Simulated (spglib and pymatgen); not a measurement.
Space group C2/m (No. 12); a = 7.562 Å, b = 8.569 Å, c = 3.721 Å, α = γ = 90.00°, β = 101.40°

```tsv
atom	site	symmetry	x	y	z
Fe	2a	2/m	0.0000	0.0000	0.0000
H	8j	1	0.0878	0.3110	0.1586
Cl	4i	m	0.2362	0.0000	0.5795
O	4g	2	0.0000	0.2430	0.0000
```

Q: List all atoms of the conventional cell.

A: 18 atoms, in fractional coordinates:

```json
[
 {"atom": "Fe", "x": "0.0000", "y": "0.0000", "z": "0.0000"},
 {"atom": "Fe", "x": "0.5000", "y": "0.5000", "z": "0.0000"},
 {"atom": "H", "x": "0.0878", "y": "0.3110", "z": "0.1586"},
 {"atom": "H", "x": "0.0878", "y": "0.6890", "z": "0.1586"},
 {"atom": "H", "x": "0.4122", "y": "0.1890", "z": "0.8414"},
 {"atom": "H", "x": "0.4122", "y": "0.8110", "z": "0.8414"},
 {"atom": "H", "x": "0.5878", "y": "0.1890", "z": "0.1586"},
 {"atom": "H", "x": "0.5878", "y": "0.8110", "z": "0.1586"},
 {"atom": "H", "x": "0.9122", "y": "0.3110", "z": "0.8414"},
 {"atom": "H", "x": "0.9122", "y": "0.6890", "z": "0.8414"},
 {"atom": "Cl", "x": "0.2362", "y": "0.0000", "z": "0.5795"},
 {"atom": "Cl", "x": "0.2638", "y": "0.5000", "z": "0.4205"},
 {"atom": "Cl", "x": "0.7362", "y": "0.5000", "z": "0.5795"},
 {"atom": "Cl", "x": "0.7638", "y": "0.0000", "z": "0.4205"},
 {"atom": "O", "x": "0.0000", "y": "0.2430", "z": "0.0000"},
 {"atom": "O", "x": "0.0000", "y": "0.7570", "z": "0.0000"},
 {"atom": "O", "x": "0.5000", "y": "0.2570", "z": "0.0000"},
 {"atom": "O", "x": "0.5000", "y": "0.7430", "z": "0.0000"}
]
```

Coordinates from mp-23880 of the Materials Project (computed, not measured). By spglib and pymatgen, symprec 0.01 Å.
